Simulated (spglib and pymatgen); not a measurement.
**Li(CoGe)6 in P6/mmm**

Space group P6/mmm (No. 191); a = b = 5.005 Å, c = 7.549 Å, α = β = 90.00°, γ = 120.00°

| atom | site | symmetry | x | y | z |
|---|---|---|---|---|---|
| Li | 1a | 6/mmm | 0.0000 | 0.0000 | 0.0000 |
| Co | 6i | 2mm | 0.5000 | 0.5000 | 0.2499 |
| Ge | 2c | -6m2 | 0.3333 | 0.6667 | 0.0000 |
| Ge | 2d | -6m2 | 0.3333 | 0.6667 | 0.5000 |
| Ge | 2e | 6mm | 0.0000 | 0.0000 | 0.3305 |

The cell is strained by +3 % along [111]; perpendicular directions and fractional coordinates are kept.

Problem. What space group results, and how do the sites split?

Solution. Monoclinic, point group 2/m (order 4, from 24), Pearson symbol mS26. Geometry alone; nothing is said of energy. Sites in one of the equivalent settings:

Space group C2/m (No. 12); a = 5.0511 Å, b = 8.6686 Å, c = 7.7066 Å, α = γ = 90.00°, β = 91.56°

| atom | site | symmetry | x | y | z |
|---|---|---|---|---|---|
| Li | 2a | 2/m | 0.0000 | 0.0000 | 0.0000 |
| Co | 4i | m | 0.0000 | 0.5000 | 0.2499 |
| Co | 8j | 1 | 0.2500 | 0.2500 | 0.2499 |
| Ge | 4g | 2 | 0.0000 | 0.3333 | 0.0000 |
| Ge | 4h | 2 | 0.5000 | 0.1667 | 0.5000 |
| Ge | 4i | m | 0.0000 | 0.0000 | 0.3305 |

The structure is the DFT-relaxed one (GGA, GGA+U or r2SCAN) of Materials Project entry mp-4107. (spglib and pymatgen; tolerance 0.01 Å.)
